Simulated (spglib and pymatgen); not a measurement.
Ca$_{4}$Mg$_{3}$H$_{14}$ in P-62m

Space group P-62m (No. 189); a = b = 6.240 Å, c = 6.860 Å, α = β = 90.00°, γ = 120.00°

```tsv
atom	site	symmetry	x	y	z
Ca	2e	3.m	0.0000	0.0000	0.2650
Ca	2d	-6..	0.3333	0.6667	0.5000
Mg	3f	m2m	0.0000	0.5537	0.0000
H	6i	..m	0.3887	0.3887	0.2763
H	3g	m2m	0.7372	0.7372	0.5000
H	3f	m2m	0.0000	0.2293	0.0000
H	2c	-6..	0.3333	0.6667	0.0000
```

In the conventional cell, repeated periodically, the H atom at (0.3887, 0.3887, 0.2763) of the first cell is removed; no atom relaxes.

### Question
What space group results, and how do the sites split?

### Answer
Monoclinic, point group m (order 2, from 12), Pearson symbol mS40. (No energy is implied.) Sites in one of the equivalent settings:

Space group Cm (No. 8); a = 6.2395 Å, b = 10.8071 Å, c = 6.8603 Å, α = β = γ = 90.00°

```tsv
atom	site	symmetry	x	y	z
Ca	2a	m	0.0000	0.0000	0.7350
Ca	2a	m	0.0000	0.0000	0.2650
Ca	4b	1	0.5000	0.1667	0.5000
Mg	2a	m	0.4463	0.0000	0.0000
Mg	4b	1	0.2768	0.2768	0.0000
H	2a	m	0.3887	0.0000	0.7237
H	4b	1	0.3056	0.3056	0.2763
H	4b	1	0.3056	0.3056	0.7237
H	2a	m	0.2372	0.5000	0.5000
H	4b	1	0.1314	0.1314	0.5000
H	2a	m	0.7707	0.0000	0.0000
H	4b	1	0.1147	0.1147	0.0000
H	4b	1	0.0000	0.3333	0.0000
```

Structure: Materials Project mp-643070, relaxed with DFT. By spglib and pymatgen, symprec 0.01 Å.
